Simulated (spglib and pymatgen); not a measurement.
Simulated powder pattern, Cu Kα1, λ = 1.54056 Å (kinematic, ideal powder, no thermal factors, no anomalous dispersion; the 14 strongest lines at most, above 1 %, up to 2θ = 90°):

```tsv
2θ (°)	I/Imax (%)
22.65	22
24.50	11
30.84	62
33.61	100
34.91	31
39.77	37
40.91	45
42.03	27
55.75	16
59.24	23
62.60	13
63.43	30
71.43	11
78.29	13
```

Which structure gives this pattern?
(A) La2CdAu2, P4/mbm (No. 127), a = b = 8.1551 Å, c = 4.0034 Å, α = β = γ = 90.00°
(B) LaIn5Ir, P4/mmm (No. 123), a = b = 4.7197 Å, c = 7.6300 Å, α = β = γ = 90.00°
(C) LaInAu, P-62m (No. 189), a = b = 7.8453 Å, c = 4.2959 Å, α = β = 90.00°, γ = 120.00°
(D) La(SiAu)2, I4/mmm (No. 139), a = b = 4.3838 Å, c = 10.1866 Å, α = β = γ = 90.00°

C, LaInAu, P-62m (No. 189), a = b = 7.8453 Å, c = 4.2959 Å, α = β = 90.00°, γ = 120.00°

Other candidates: La(SiAu)2, DFT-relaxed, Materials Project mp-11859; LaIn5Ir, DFT-relaxed, Materials Project mp-20911; La2CdAu2, DFT-relaxed, Materials Project mp-1207248.

Coordinates from mp-21438 of the Materials Project (computed, not measured). (spglib and pymatgen; tolerance 0.01 Å.)
